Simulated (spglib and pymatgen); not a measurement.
## Ho2CoSi2: one structure

The cell below is in an arbitrary setting: basis, origin, orientation and order of atoms are not standard.

```cif
data_Co2Ho4Si4
_chemical_formula_sum 'Co2 Ho4 Si4'
_space_group_name_H-M_alt 'P 1'
_space_group_IT_number 1
_cell_length_a 10.73788
_cell_length_b 5.55038
_cell_length_c 4.13190
_cell_angle_alpha 68.148
_cell_angle_beta 67.369
_cell_angle_gamma 105.891
loop_
_space_group_symop_operation_xyz
  'x, y, z'
loop_
_atom_site_label
_atom_site_type_symbol
_atom_site_fract_x
_atom_site_fract_y
_atom_site_fract_z
_atom_site_occupancy
Co1 Co 0.54928 0.37238 0.40662 1
Co2 Co 0.80084 0.45698 0.61276 1
Ho1 Ho 0.84711 0.91238 0.83879 1
Ho2 Ho 0.07187 0.53992 0.80026 1
Ho3 Ho 0.27825 0.28944 0.21912 1
Ho4 Ho 0.50301 0.91698 0.18059 1
Si1 Si 0.61031 0.60958 0.72699 1
Si2 Si 0.30106 0.90934 0.88636 1
Si3 Si 0.04906 0.92002 0.13302 1
Si4 Si 0.73981 0.21978 0.29239 1
```

Determine the space group and list the independent atoms.

Monoclinic, point group 2/m, Pearson symbol mS20; the primitive cell holds 10 atoms. Sites, in one of the equivalent choices of origin:

Space group C2/m (No. 12); a = 10.3031 Å, b = 4.1319 Å, c = 9.9111 Å, α = 90.00°, β = 119.13°, γ = 90.00°

```json
[
 {"atom": "Ho", "site": "4i", "symmetry": "m", "x": "0.0011", "y": "0.0000", "z": "0.3280"},
 {"atom": "Ho", "site": "4i", "symmetry": "m", "x": "0.1874", "y": "0.0000", "z": "0.1032"},
 {"atom": "Co", "site": "4i", "symmetry": "m", "x": "0.2711", "y": "0.0000", "z": "0.6258"},
 {"atom": "Si", "site": "4i", "symmetry": "m", "x": "0.3475", "y": "0.0000", "z": "0.4353"},
 {"atom": "Si", "site": "4i", "symmetry": "m", "x": "0.4973", "y": "0.0000", "z": "0.1260"}
]
```

The structure is the DFT-relaxed one (GGA, GGA+U or r2SCAN) of Materials Project entry mp-1205777. Worked out with spglib and pymatgen to 0.01 Å.
